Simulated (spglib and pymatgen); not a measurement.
## TmTlSe$_{2}$: a form to analyse

```cif
data_Se6Tl3Tm3
_chemical_formula_sum 'Tm3 Tl3 Se6'
_space_group_name_H-M_alt 'R-3m :H'
_space_group_IT_number 166
_space_group_name_Hall '-R 3 2"'
_cell_length_a 4.11116
_cell_length_b 4.11116
_cell_length_c 23.20246
_cell_angle_alpha 90.000
_cell_angle_beta 90.000
_cell_angle_gamma 120.000
loop_
_atom_site_label
_atom_site_type_symbol
_atom_site_symmetry_multiplicity
_atom_site_Wyckoff_symbol
_atom_site_fract_x
_atom_site_fract_y
_atom_site_fract_z
_atom_site_occupancy
Tm1 Tm 3 a 0.00000 0.00000 0.00000 1
Tl1 Tl 3 b 0.00000 0.00000 0.50000 1
Se1 Se 6 c 0.00000 0.00000 0.26629 1
```

### Question
Compute the powder pattern for Fe Kα radiation (λ = 1.93735 Å).

### Answer
Simulated powder pattern, Fe Kα, λ = 1.93735 Å (kinematic, ideal powder, no thermal factors, no anomalous dispersion; the 30 strongest lines at most, above 1 %, up to 2θ = 90°):

```
2θ (°)  d (Å)  I/Imax (%)          hkl
------  -----  ----------  -----------
29.01   3.867          13       (0006)
31.95   3.519         1.2   (1 0 -1 1)
33.07   3.404          23   (0 1 -1 2)
37.23   3.034         100   (1 0 -1 4)
40.11   2.825         3.6   (0 1 -1 5)
44.14   2.578         1.9       (0009)
47.07   2.426         1.1   (1 0 -1 7)
51.03   2.249          37   (0 1 -1 8)
56.23   2.056          34   (1 1 -2 0)
59.78   1.944         8.7  (1 0 -1 10)
60.13   1.934         6.1   (0 0 0 12)
64.51   1.815        10.0   (1 1 -2 6)
66.80   1.760         3.7   (2 0 -2 2)
69.39   1.702          18   (0 2 -2 4)
74.13   1.607         2.7   (1 1 -2 9)
74.76   1.596         1.8  (1 0 -1 13)
79.36   1.517          11   (2 0 -2 8)
80.29   1.503         5.8  (0 1 -1 14)
86.60   1.412         3.5  (0 2 -2 10)
86.91   1.408          14  (1 1 -2 12)
```

Coordinates from mp-1067280 of the Materials Project (computed, not measured). Analysis: spglib and pymatgen, 0.01 Å.
